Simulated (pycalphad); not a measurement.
# Effect of Ti content in Al-Ti

CALPHAD calculation (pycalphad, COST 507 light-alloy database (1999)), 1 atm. The database dates from 1999; later assessments differ in places, in temperatures and in the compounds included. Amounts are mole fractions of atoms.

```
alloy              liquidus (K)  first solid  solidus (K)           phases at 750 K
-----------------  ------------  -----------  -----------  ------------------------
Al-3.69Ti (at.%)           1392    AL3M_D022          938  fcc 0.86, AL3M_D022 0.14
Al-7.39Ti (at.%)           1493    AL3M_D022          938  fcc 0.71, AL3M_D022 0.29
Al-11.08Ti (at.%)          1550    AL3M_D022          938  fcc 0.56, AL3M_D022 0.44
Al-14.78Ti (at.%)          1590    AL3M_D022          938  AL3M_D022 0.59, fcc 0.41
```

Database names, with the compositions (at.%) that they take in these runs: AL3M_D022: Al 75 Ti 25.
